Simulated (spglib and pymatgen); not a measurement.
A powder of YMg$_{3}$ is cubic.

Simulated powder pattern, Fe Kα, λ = 1.93735 Å (kinematic, ideal powder, no thermal factors, no anomalous dispersion; the 18 strongest lines at most, above 1 %, up to 2θ = 90°):

| 2θ (°) | I/Imax (%) |
|---|---|
| 26.58 | 36 |
| 30.78 | 19 |
| 44.09 | 100 |
| 52.22 | 18 |
| 54.74 | 5.4 |
| 64.12 | 17 |
| 70.68 | 7.7 |
| 72.81 | 7.2 |
| 81.10 | 36 |
| 87.19 | 6.4 |

Q: What lattice and cell parameters give these lines?

A: With 1/d² = (h² + k² + l²)/a², the values of sin²θ stand in the ratios 3 : 4 : 8 : 11 : 12 : 16 : 19 : 20 : 24 : 27. Centring F, a = b = c = 7.2996 Å, α = β = γ = 90.00°. Lines: 26.58° (111), 30.78° (200), 44.09° (220), 52.22° (311), 54.74° (222), 64.12° (400), 70.68° (331), 72.81° (420), 81.10° (422), 87.19° (511)+(333). The structure behind the pattern has space group Fm-3m (No. 225); the lines alone need not fix it.

Coordinates from mp-865376 of the Materials Project (computed, not measured). (spglib and pymatgen; tolerance 0.01 Å.)
